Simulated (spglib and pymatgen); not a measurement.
# Ba2NdMoO6 in Fm-3m

Space group Fm-3m (No. 225); a = b = c = 8.661 Å, α = β = γ = 90.00°

```
atom  site  symmetry       x       y       z
----  ----  --------  ------  ------  ------
Ba      8c      -43m  0.2500  0.2500  0.2500
Nd      4b      m-3m  0.5000  0.5000  0.5000
Mo      4a      m-3m  0.0000  0.0000  0.0000
O      24e      4m.m  0.0000  0.0000  0.2310
```

### Question
How many optical modes are there at Γ, of which symmetry, and which show in IR and Raman spectra?

### Answer
Point group m-3m, 10 atoms in the primitive cell, 30 modes. Γ = A1g + Eg + T1g + 2T2g + 5T1u + T2u. Acoustic: T1u. IR active: 4T1u. Raman active: A1g + Eg + 2T2g. Silent: T1g + T2u. (Labels as in phonopy's character tables, standard setting.)

Structure: Materials Project mp-18904, relaxed with DFT. Analysis: spglib and pymatgen, 0.01 Å.
